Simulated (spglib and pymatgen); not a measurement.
This cell was written in a non-standard basis with a shifted origin.

```xyz
15
Lattice="7.0329 7.2908 -3.3620 -2.0206 0.2038 4.6839 12.5544 11.1168 4.9323" Properties=species:S:1:pos:R:3 pbc="T T T"
Al     8.7306    10.1278     6.0190
Al    10.4060     9.5325     4.0558
Al     2.7456     3.1453    -0.5728
Al     4.7534     6.5621     5.0534
Al    12.3486    12.9233     7.0768
Al     7.7182     9.3001     3.4433
Al     2.8918     4.9576     3.7251
Al     7.1991     6.6875     3.2667
Al     6.6672     8.2567     5.8053
Al    12.1331    11.4578     3.1153
Al     4.1782     4.0179     1.6090
Al     4.7242     6.6490     2.2670
Tc    -0.7743     1.2768     4.7851
Tc    10.5234    12.0613     5.1362
Tc    13.9807    15.1227     6.4944
```

Problem. What is the symmetry of this crystal? Give space group, standard cell and sites.

Solution. Monoclinic, point group m, Pearson symbol mS30; the primitive cell holds 15 atoms. Sites, in one of the equivalent choices of origin:

Space group Cm (No. 8); a = 5.1608 Å, b = 17.4793 Å, c = 5.1052 Å, α = 90.00°, β = 100.54°, γ = 90.00°

```json
[
 {"atom": "Al", "site": "2a", "symmetry": "m", "x": "0.1506", "y": "0.0000", "z": "0.5102"},
 {"atom": "Al", "site": "2a", "symmetry": "m", "x": "0.4948", "y": "0.0000", "z": "0.1471"},
 {"atom": "Al", "site": "4b", "symmetry": "1", "x": "0.1529", "y": "0.4238", "z": "0.6861"},
 {"atom": "Al", "site": "4b", "symmetry": "1", "x": "0.3234", "y": "0.3808", "z": "0.2198"},
 {"atom": "Al", "site": "4b", "symmetry": "1", "x": "0.1713", "y": "0.1261", "z": "0.8073"},
 {"atom": "Al", "site": "4b", "symmetry": "1", "x": "0.1925", "y": "0.2675", "z": "0.5865"},
 {"atom": "Al", "site": "4b", "symmetry": "1", "x": "0.0217", "y": "0.2520", "z": "0.0675"},
 {"atom": "Tc", "site": "2a", "symmetry": "m", "x": "0.4884", "y": "0.5000", "z": "0.9947"},
 {"atom": "Tc", "site": "4b", "symmetry": "1", "x": "0.3328", "y": "0.1377", "z": "0.3299"}
]
```

Coordinates from mp-1104047 of the Materials Project (computed, not measured). By spglib and pymatgen, symprec 0.01 Å.
